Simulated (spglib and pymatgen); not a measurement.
**K₈Tl₁₀Zn structure problem**

A powder of K8Tl10Zn is tetragonal.

Simulated powder pattern, Cu Kα, λ = 1.54184 Å (kinematic, ideal powder, no thermal factors, no anomalous dispersion; the 18 strongest lines at most, above 1 %, up to 2θ = 90°):

```json
[
 {"2θ (°)": "10.68", "I/Imax (%)": "100"},
 {"2θ (°)": "12.11", "I/Imax (%)": "17"},
 {"2θ (°)": "20.25", "I/Imax (%)": "7.0"},
 {"2θ (°)": "21.45", "I/Imax (%)": "9.9"},
 {"2θ (°)": "23.13", "I/Imax (%)": "14"},
 {"2θ (°)": "25.73", "I/Imax (%)": "7.0"},
 {"2θ (°)": "28.05", "I/Imax (%)": "29"},
 {"2θ (°)": "31.09", "I/Imax (%)": "6.6"},
 {"2θ (°)": "32.30", "I/Imax (%)": "12"},
 {"2θ (°)": "33.59", "I/Imax (%)": "47"},
 {"2θ (°)": "33.84", "I/Imax (%)": "16"},
 {"2θ (°)": "35.72", "I/Imax (%)": "7.3"},
 {"2θ (°)": "36.42", "I/Imax (%)": "9.3"},
 {"2θ (°)": "37.87", "I/Imax (%)": "22"},
 {"2θ (°)": "38.97", "I/Imax (%)": "19"},
 {"2θ (°)": "40.87", "I/Imax (%)": "7.1"},
 {"2θ (°)": "47.84", "I/Imax (%)": "9.0"},
 {"2θ (°)": "67.11", "I/Imax (%)": "7.2"}
]
```

Problem. Assign Miller indices and find the cell.

Solution. Centring P, a = 10.336 Å, b = 10.336 Å, c = 13.850 Å, α = 90.00°, β = 90.00°, γ = 90.00°. Lines: 10.68° (101), 12.11° (110), 20.25° (211), 21.45° (202), 23.13° (212), 25.73° (004), 28.05° (311), 31.09° (204), 32.30° (214), 33.59° (313), 33.84° (322), 35.72° (224), 36.42° (411), 37.87° (215), 38.97° (420), 40.87° (324), 47.84° (521), 67.11° (545). The structure behind the pattern has space group P4/nnc, origin choice 1 (No. 126); the lines alone need not fix it.

The structure is the DFT-relaxed one (GGA, GGA+U or r2SCAN) of Materials Project entry mp-1204657. Worked out with spglib and pymatgen to 0.01 Å.
